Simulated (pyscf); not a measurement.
PySCF, gas phase, ωB97X-D3(BJ)/def2-SVP geometries. MP2 and CC: frozen core, UHF for open shells. ΔMP2 is the change of the MP2 total energy from the triple- to the quadruple-zeta basis.

Problem. What is the homolytic dissociation enthalpy (298 K, CCSD(T)/def2-TZVPP + ΔMP2(QZVPP)) of the Al–O bond of H₂B–O–AlH₂ (SMILES B[O][AlH2]), to H₂B–O• + AlH₂•?

Solution. Al–O to H₂B–O• + AlH₂•: 4.96 eV. The radicals are drawn with the spin at the cut bond; how far it spreads was not checked. Other isomers of H₂B–O• were not searched in full and may lie lower. The CCSD(T) − MP2 part came from the unnamed code, without density fitting, on the same reference.
